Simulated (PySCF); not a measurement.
## One reaction down a group: F, Cl, Br, I

The same gas-phase reaction for F, Cl, Br, I:
- SiHF3 → F2 + HF + Si
- SiHCl3 → Cl2 + HCl + Si
- SiHBr3 → Br2 + HBr + Si
- SiHI3 → I2 + HI + Si

Computed with PySCF (xtb for GFN2) and rigid-rotor harmonic-oscillator thermochemistry at 1 bar. † marks an energy on the PBE0/def2-TZVP geometry and frequencies; other levels use their own. CCSD(T) freezes the core. Open shells (unrestricted): Si (multiplicity 3, electronic degeneracy 9); the rest are closed-shell singlets. GFN2 has no spin-polarisation term. Spin-orbit splitting is ignored; it lowers the true energy and changes the entropy of Si. B3LYP is the form with VWN-RPA correlation. I: scalar-relativistic def2 core potential, no spin-orbit coupling. Br: all electrons, no relativistic terms. CCSD(T) isn't extrapolated to the basis-set limit. The harmonic model lacks anharmonicity and excited electronic states, which grow with temperature; levels with a mode under 35 cm⁻¹ are left out. Soft modes under 120 cm⁻¹ make the harmonic entropy rough for SiHBr3, SiHI3.

ΔH°(298 K) in kJ, by level:

| level | F | Cl | Br | I |
|---|---|---|---|---|
| ωB97M-V/def2-TZVP† | 1380.9 | 863.7 | 763.9 | 639.8 |
| r2SCAN/def2-TZVP† | 1382.0 | 870.5 | 770.7 | 648.4 |
| ωB97X-V/def2-TZVP† | 1385.9 | 874.2 | 773.5 | 650.7 |
| PBE0/def2-QZVP† | 1353.8 | 840.6 | 746.0 | 628.6 |
| GFN2-xTB | 1351.0 | 828.6 | 736.0 | 648.0 |
| B3LYP/def2-TZVP† | 1350.8 | 816.1 | 711.3 | 587.5 |
| CCSD(T)/def2-SVP† | 1270.4 | 803.0 | 693.2 | 570.8 |

At ωB97M-V/def2-TZVP†, ΔH° falls from F to I, over a range of 741.1 kJ; the steps are -517.2, -99.8, -124.1 kJ. 7 of the 7 levels shown give the same order. The levels scatter most for F (115.5 kJ between the highest and the lowest) and least for Cl (71.2 kJ). ΔS°(298 K) runs from 259.0 to 266.3 J/K, so TΔS° at 298 K spreads over 2.2 kJ among the members, against 741.1 kJ for ΔH°.

Free energies at ωB97M-V/def2-TZVP†:

```json
[
 {"member": "F", "ΔS°(298 K), J/K": "266.3", "ΔG°(298 K), kJ": "1302", "ΔG°(1400 K), kJ": "1006", "ΔG° changes sign": "none from 298 to 2500 K"},
 {"member": "Cl", "ΔS°(298 K), J/K": "263.8", "ΔG°(298 K), kJ": "785", "ΔG°(1400 K), kJ": "498", "ΔG° changes sign": "none from 298 to 2500 K"},
 {"member": "Br", "ΔS°(298 K), J/K": "262.3", "ΔG°(298 K), kJ": "686", "ΔG°(1400 K), kJ": "401", "ΔG° changes sign": "none from 298 to 2500 K"},
 {"member": "I", "ΔS°(298 K), J/K": "259.0", "ΔG°(298 K), kJ": "563", "ΔG°(1400 K), kJ": "283", "ΔG° changes sign": "none from 298 to 2500 K"}
]
```

The NASA 1993 table, where it holds all species, gives ΔH°(298 K) = 1378 kJ for F, 854 kJ for Cl, 747 kJ for Br, 613 kJ for I; its entries are part measured, part old estimates, and weren't checked at source. After a fit of one offset per element over all species, the range-separated, M06-2X, PBE0/def2-QZVP and CCSD(T)/def2-TZVPP enthalpies, where run, lie to one side of the table for I2 (+16 kJ/mol): a fault of the table's entry, another state or a shared error of the levels is possible; this was not checked at source.
